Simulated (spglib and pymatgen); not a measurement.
**Tb$_{2}$P$_{7}$Rh$_{12}$ structure problem**

```yaml
crystal:
  lattice:
    - [9.52143, 0.00000, 0.00000]
    - [-4.76071, 8.24580, 0.00000]
    - [0.00000, 0.00000, 3.86386]
  atoms:
    - { symbol: Tb, position: [0.66667, 0.33333, 0.25063] }
    - { symbol: Tb, position: [0.33333, 0.66667, 0.74937] }
    - { symbol: P, position: [0.00000, 0.00000, 0.50000] }
    - { symbol: P, position: [0.88050, 0.59469, 0.75571] }
    - { symbol: P, position: [0.11950, 0.40531, 0.24429] }
    - { symbol: P, position: [0.40531, 0.28581, 0.75571] }
    - { symbol: P, position: [0.59469, 0.71419, 0.24429] }
    - { symbol: P, position: [0.71419, 0.11950, 0.75571] }
    - { symbol: P, position: [0.28581, 0.88050, 0.24429] }
    - { symbol: Rh, position: [0.10894, 0.84816, 0.75054] }
    - { symbol: Rh, position: [0.89106, 0.15184, 0.24946] }
    - { symbol: Rh, position: [0.15184, 0.26078, 0.75054] }
    - { symbol: Rh, position: [0.84816, 0.73922, 0.24946] }
    - { symbol: Rh, position: [0.73922, 0.89106, 0.75054] }
    - { symbol: Rh, position: [0.26078, 0.10894, 0.24946] }
    - { symbol: Rh, position: [0.61810, 0.55025, 0.75029] }
    - { symbol: Rh, position: [0.38190, 0.44975, 0.24971] }
    - { symbol: Rh, position: [0.44975, 0.06785, 0.75029] }
    - { symbol: Rh, position: [0.55025, 0.93215, 0.24971] }
    - { symbol: Rh, position: [0.93215, 0.38190, 0.75029] }
    - { symbol: Rh, position: [0.06785, 0.61810, 0.24971] }
```

Question: Convert this structure to an XYZ file.

Answer: 
```xyz
21
Lattice="9.5214 0.0000 0.0000 -4.7607 8.2458 0.0000 0.0000 0.0000 3.8639" Properties=species:S:1:pos:R:3 pbc="T T T"
Tb     4.7607     2.7486     0.9684
Tb     0.0000     5.4972     2.8955
P      0.0000     0.0000     1.9319
P      5.5525     4.9037     2.9200
P     -0.7917     3.3421     0.9439
P      2.4985     2.3567     2.9200
P      2.2622     5.8891     0.9439
P      6.2312     0.9854     2.9200
P     -1.4705     7.2604     0.9439
Rh    -3.0006     6.9937     2.9000
Rh     7.7613     1.2521     0.9639
Rh     0.2042     2.1503     2.9000
Rh     4.5565     6.0955     0.9639
Rh     2.7963     7.3475     2.9000
Rh     1.9644     0.8983     0.9639
Rh     3.2656     4.5372     2.8990
Rh     1.4951     3.7086     0.9648
Rh     3.9593     0.5595     2.8990
Rh     0.8015     7.6863     0.9648
Rh     7.0573     3.1491     2.8990
Rh    -2.2966     5.0967     0.9648
```

Structure: Materials Project mp-1217817, relaxed with DFT. Analysis: spglib and pymatgen, 0.01 Å.
